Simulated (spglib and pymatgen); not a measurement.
Total pair distribution g(r) of the ideal crystal, all pairs weighted alike, broadened by a Gaussian of σ = 0.08 Å:

```
r (Å) | g(r)
      2.0 |  0.00
      2.1 |  0.01
      2.2 | # 0.23
      2.3 | ############## 2.23
      2.4 | ############################## 4.94
      2.5 | ######################## 3.96
      2.6 | #################### 3.31
      2.7 | ######### 1.41
      2.8 | # 0.15
      2.9 |  0.00
      3.0 |  0.00
      3.1 |  0.01
      3.2 | # 0.17
      3.3 | ##### 0.89
      3.4 | ########### 1.74
      3.5 | ############# 2.19
      3.6 | ########## 1.70
      3.7 | ###### 1.01
      3.8 | #### 0.62
      3.9 | ## 0.32
      4.0 | # 0.21
      4.1 | ## 0.37
      4.2 | ######## 1.33
      4.3 | ########### 1.89
      4.4 | ####### 1.17
      4.5 | ###### 0.94
      4.6 | ###### 0.91
      4.7 | ######### 1.40
      4.8 | ########### 1.78
      4.9 | ####### 1.14
      5.0 | ### 0.47
      5.1 | # 0.23
      5.2 | ## 0.28
      5.3 | ### 0.45
      5.4 | ### 0.47
      5.5 | #### 0.62
      5.6 | ###### 0.96
      5.7 | ####### 1.23
      5.8 | ###### 1.02
      5.9 | ##### 0.90
      6.0 | ##### 0.84
```

Question: To which candidate does the pair distribution belong?
A) Sr2Re6S11, R-3c, hexagonal axes (No. 167), a = b = 9.1421 Å, c = 31.7034 Å, α = β = 90.00°, γ = 120.00°
B) Nd3S2Br5, Pnma (No. 62), a = 7.2565 Å, b = 22.7873 Å, c = 6.9273 Å, α = β = γ = 90.00°
C) Re3S4Br, P2₁/c (No. 14), a = 6.4172 Å, b = 11.5975 Å, c = 11.2430 Å, α = γ = 90.00°, β = 113.75°

Answer: C, Re3S4Br, P2₁/c (No. 14), a = 6.4172 Å, b = 11.5975 Å, c = 11.2430 Å, α = γ = 90.00°, β = 113.75°

Other candidates: Sr2Re6S11, DFT-relaxed, Materials Project mp-1199935; Nd3S2Br5, DFT-relaxed, Materials Project mp-28297.

Coordinates from mp-652046 of the Materials Project (computed, not measured). Worked out with spglib and pymatgen to 0.01 Å.
